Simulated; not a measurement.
Bond length: PBE against PBE0 for 7 species with Al–H bonds (Å; each level at its own relaxed geometries; where no basis is named, def2-TZVP; DFT functionals carry a dispersion term only where D3 is named).

```csv
species,quantity,PBE
"C2H5AlO (SMILES C=[CH][AlH][OH]), singlet",mean Al–H bond,1.596
"C2H7AlO (SMILES C[O][AlH][CH3]), singlet",mean Al–H bond,1.600
"C2H8AlN (SMILES C[N](C)[AlH2]), singlet",mean Al–H bond,1.594
"CH6AlN (SMILES [CH3][AlH][NH2]), singlet",mean Al–H bond,1.597
"[AlH2(NMe3)]+, singlet",mean Al–H bond,1.573
"C3H10Al2 (SMILES [AlH2][CH2]C[CH2][AlH2]), singlet",mean Al–H bond,1.602
"Al2H4O2 (SMILES [OH][AlH][O][AlH2]), singlet",mean Al–H bond,1.587
```

Question: Predict the sign and size of the difference between PBE and PBE0 for these rows.

Answer: Over these rows PBE lies above PBE0 in 7 and below it in 0. Mean signed difference +0.010 Å (median +0.010), mean absolute 0.010 Å. Range: +0.009 (C2H8AlN (SMILES C[N](C)[AlH2]), singlet) to +0.010 (C2H5AlO (SMILES C=[CH][AlH][OH]), singlet); nearest: C2H8AlN (SMILES C[N](C)[AlH2]), singlet; CH6AlN (SMILES [CH3][AlH][NH2]), singlet; Al2H4O2 (SMILES [OH][AlH][O][AlH2]), singlet.

| species | quantity | PBE | PBE0 | PBE − PBE0 |
|---|---|---|---|---|
| C2H8AlN (SMILES C[N](C)[AlH2]), singlet | mean Al–H bond | 1.594 | 1.584 | +0.009 |
| CH6AlN (SMILES [CH3][AlH][NH2]), singlet | mean Al–H bond | 1.597 | 1.588 | +0.009 |
| Al2H4O2 (SMILES [OH][AlH][O][AlH2]), singlet | mean Al–H bond | 1.587 | 1.578 | +0.009 |
| C2H5AlO (SMILES C=[CH][AlH][OH]), singlet | mean Al–H bond | 1.596 | 1.586 | +0.010 |
| C2H7AlO (SMILES C[O][AlH][CH3]), singlet | mean Al–H bond | 1.600 | 1.590 | +0.010 |
| [AlH2(NMe3)]+, singlet | mean Al–H bond | 1.573 | 1.563 | +0.010 |
| C3H10Al2 (SMILES [AlH2][CH2]C[CH2][AlH2]), singlet | mean Al–H bond | 1.602 | 1.592 | +0.010 |

PBE0 is itself an approximate functional, so these are differences between two approximations. How the rows were picked: each rests on the lowest structure that PBE0 found for a species, here main-group singlets alone whose bonds of this kind lie within 0.06 Å of each other, and only if it has the bonds drawn (isomer and cluster sets apart). 22 such values of this class stand on points that pass the checks (modes over 15 cm⁻¹, clear bonding, no singlet with degenerate open orbitals and, where defined, T1 under 0.022 for singlets or 0.03 for open shells and <S²> within 0.1 of the pure value); species with a large T1 in CCSD(T) are not taken. For 22 of them PBE reaches like points (same bonds, angles within 12°, torsions within 30°, angle sums at three-coordinate atoms within 8°) that pass too. These 7, one a species, are a random draw from those not tabulated elsewhere. Differences are taken before rounding.

C2H5AlO (SMILES C=[CH][AlH][OH]), singlet: The multiplicity was held at 1; other spin states were not compared, and one may lie lower.
